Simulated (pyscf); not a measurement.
Single points on ωB97X-D3(BJ)/def2-SVP structures (PySCF, gas phase).

For the elementary gas-phase step HO–Si(OH)(OH)–OH + Cl–Zr(Cl)(Cl)–Cl -> HO–Si(OH)(OH)–O–Zr(Cl)(Cl)–Cl + HCl (singlet surface; H–O, Cl–Zr broken, O–Zr, Cl–H formed), what barrier and reaction energy does ωB97M-D3(BJ)/def2-TZVP give, measured from the separated reactants?

ΔE‡ = -1.3 kcal/mol, ΔE = -1.5 kcal/mol. Zero-point energy shifts the barrier by -1.4 kcal/mol. It is a four-centre exchange, with an imaginary mode of 442i cm⁻¹. On the reactant side the descent ends in an adduct with a Si–Zr, O–Zr, O–Zr contact, 26.3 kcal/mol under the separated species and 17.9 kcal/mol under the saddle at ωB97X-D3(BJ)/def2-TZVP. On the product side the descent ends in an adduct with a Si–Zr, O–Zr, Cl–Zr contact, 8.7 kcal/mol under the separated species and 4.3 kcal/mol under the saddle at ωB97X-D3(BJ)/def2-TZVP. At ωB97M-D3(BJ) the saddle lies under the separated reactants, which points to a path from their complex (located at ωB97X-D3(BJ) alone). What is counted as formed (O–Zr) is already present as a longer contact in the reactant adduct; forming that adduct is a step of its own. What is counted as broken (Cl–Zr) persists as a longer contact in the product adduct; parting that adduct is a step of its own. At ωB97X-D3(BJ)/def2-TZVP the barrier from the zero used here is -8.5 kcal/mol. HO–Si(OH)(OH)–O–Zr(Cl)(Cl)–Cl is closed by a dative O–Zr, Si–Zr contact. This is the saddle that the search found; another between the same sides may lie lower. Elements past Kr carry the def2 core potentials, without spin-orbit coupling.
